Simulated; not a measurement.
Related cells compared by their density of states at the Fermi level.

Cell A: a slab of AlRu (CsCl type, Pm-3m) cut along (110), 10 atoms, rectangular cell of 3.00 × 4.25 Å (12.8 Å²), symmetry Pmmm within 0.02 Å, 8.5 Å thick under 16 Å of vacuum, in-plane vectors held at the crystal's; planes from bottom to top: AlRu × 5; all atoms within 0.5 Å of the crystal's sites, in a cell too small to show a reconstruction; spin state with PBE: run without spin, k-point mesh 12×9×1.
```xyz
10
Lattice="3.0046 0.0000 0.0000 0.0000 4.2492 0.0000 0.0000 0.0000 24.4984" Properties=species:S:1:pos:R:3 pbc="T T T"
Al     0.0000     0.0000     8.0221
Ru     1.5023     2.1246     8.0268
Al     0.0000     2.1246    10.1252
Ru     1.5023     0.0000    10.1435
Al     0.0000     4.2492    12.2492
Ru     1.5023     2.1246    12.2492
Al     0.0000     2.1246    14.3731
Ru     1.5023     4.2492    14.3549
Al     0.0000     4.2492    16.4763
Ru     1.5023     2.1246    16.4716
```

Cell B: a slab of AlRu (CsCl type, Pm-3m) cut along (110), 20 atoms, rectangular cell of 3.00 × 4.25 Å (12.8 Å²), symmetry Pmma within 0.02 Å, 19.1 Å thick under 16 Å of vacuum, in-plane vectors held at the crystal's; planes from bottom to top: AlRu × 10; all atoms within 0.5 Å of the crystal's sites, in a cell too small to show a reconstruction; spin state with PBE: run without spin, k-point mesh 12×9×1.
```xyz
20
Lattice="3.0046 0.0000 0.0000 0.0000 4.2492 0.0000 0.0000 0.0000 35.1214" Properties=species:S:1:pos:R:3 pbc="T T T"
Al     0.0000     0.0000     8.0238
Ru     1.5023     2.1246     8.0218
Al     0.0000     2.1246    10.1214
Ru     1.5023     0.0000    10.1415
Al     0.0000     0.0000    12.2519
Ru     1.5023     2.1246    12.2418
Al     0.0000     2.1246    14.3731
Ru     1.5023     0.0000    14.3729
Al     0.0000     0.0000    16.4977
Ru     1.5023     2.1246    16.4989
Al     0.0000     2.1246    18.6237
Ru     1.5023     0.0000    18.6225
Al     0.0000     0.0000    20.7483
Ru     1.5023     2.1246    20.7485
Al     0.0000     2.1246    22.8695
Ru     1.5023     0.0000    22.8796
Al     0.0000     0.0000    25.0000
Ru     1.5023     2.1246    24.9799
Al     0.0000     2.1246    27.0976
Ru     1.5023     0.0000    27.0996
```

Plane-wave PAW calculations with the program, its default PAW set, cutoff 420 eV, 500 eV for r2SCAN. The structures are at rest with PBE, within the held lattices; other levels are single points on them. Neutral cells; Fermi-Dirac smearing of at most 0.10 eV in the solids, energies taken to zero width. The lattices are those relaxed with PBE, so at other levels the solids can be strained, which adds to the spread. Larger cells are relaxed from a start prepared with the learned potential CHGNet, on a coarser mesh till forces fall under 0.03 eV/Å, which some starts already meet. No structure search was made; lower ones may exist. Values are for these cell sizes. The runs are scalar-relativistic, without spin-orbit coupling. A dispersion term ran beside these levels; it doesn't touch the electrons. Both spins, broadened by a Gaussian of 0.2 eV on the run's mesh.

### Question
Predict the density of states at the Fermi level (states/eV per atom) of each cell with r2SCAN.

### Answer
```json
[
 {"system": "A", "r2SCAN": "0.89"},
 {"system": "B", "r2SCAN": "0.80"}
]
```

With r2SCAN the value of A exceeds that of B by 0.09 states/eV per atom.

### Question
And at the other levels?

### Answer
```csv
system,PBE
A,0.93
B,0.85
```

With PBE the value of A exceeds that of B by 0.08 states/eV per atom.
